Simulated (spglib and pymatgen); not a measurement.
Mg(P2Rh3)2 in P-6m2

Space group P-6m2 (No. 187); a = b = 7.1116 Å, c = 3.5404 Å, α = β = 90.00°, γ = 120.00°

```
atom  site  symmetry       x       y       z
----  ----  --------  ------  ------  ------
Mg      1a      -6m2  0.0000  0.0000  0.0000
P       3k       mm2  0.3755  0.1878  0.5000
P       1c      -6m2  0.3333  0.6667  0.0000
Rh      3k       mm2  0.1913  0.3826  0.5000
Rh      3j       mm2  0.5343  0.0686  0.0000
```

In the conventional cell, repeated periodically, the P atom at (0.3333, 0.6667, 0.0000) of the first cell is removed; no atom relaxes.

Task: What space group results, and how do the sites split?

Result: Hexagonal, point group -6m2 (order 12, from 12), Pearson symbol hP10. Sites in one of the equivalent settings:

Space group P-6m2 (No. 187); a = b = 7.112 Å, c = 3.540 Å, α = β = 90.00°, γ = 120.00°

```tsv
atom	site	symmetry	x	y	z
Mg	1a	-6m2	0.0000	0.0000	0.0000
P	3k	mm2	0.3755	0.1878	0.5000
Rh	3k	mm2	0.1913	0.3826	0.5000
Rh	3j	mm2	0.5343	0.0686	0.0000
```

The structure is the DFT-relaxed one (GGA, GGA+U or r2SCAN) of Materials Project entry mp-10440. By spglib and pymatgen, symprec 0.01 Å.
